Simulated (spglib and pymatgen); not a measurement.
# Hf5Re24 structure problem

Space group I-43m (No. 217); a = 9.730 Å, b = 9.730 Å, c = 9.730 Å, α = 90.00°, β = 90.00°, γ = 90.00°

```json
[
 {"atom": "Hf", "site": "8c", "symmetry": ".3m", "x": "0.1861", "y": "0.1861", "z": "0.1861"},
 {"atom": "Hf", "site": "2a", "symmetry": "-43m", "x": "0.0000", "y": "0.0000", "z": "0.0000"},
 {"atom": "Re", "site": "24g", "symmetry": "..m", "x": "0.1404", "y": "0.1404", "z": "0.4636"},
 {"atom": "Re", "site": "24g", "symmetry": "..m", "x": "0.0910", "y": "0.0910", "z": "0.7155"}
]
```

Primitive lattice vectors (Å):
```
-4.8649   4.8649   4.8649
 4.8649  -4.8649   4.8649
 4.8649   4.8649  -4.8649
```

**Question.** Compute the reciprocal basis b1, b2, b3 (a_i·b_j = 2π δ_ij).

**Answer.** rows in 1/Å:
```
0.0000  0.6458  0.6458
0.6458  0.0000  0.6458
0.6458  0.6458  0.0000
```

Zone volume 0.5386 Å⁻³.

**Question.** Reduce the Γ-centred 6×6×6 Monkhorst–Pack mesh by symmetry and time reversal: how many points are left?

**Answer.** 16 of 216.

**Question.** Give a standard band path and its points in this reciprocal basis.

**Answer.** This is not unique; one that fits is the path of Hinuma et al. (seekpath, lattice type cI1): Γ–H, H–N, N–Γ, Γ–P, P–H, P–N.

| point | k1 | k2 | k3 |
|---|---|---|---|
| Γ | 0.0000 | 0.0000 | 0.0000 |
| H | 0.5000 | -0.5000 | 0.5000 |
| N | 0.0000 | 0.0000 | 0.5000 |
| P | 0.2500 | 0.2500 | 0.2500 |

Structure: Materials Project mp-567490, relaxed with DFT. (spglib and pymatgen; tolerance 0.01 Å.)
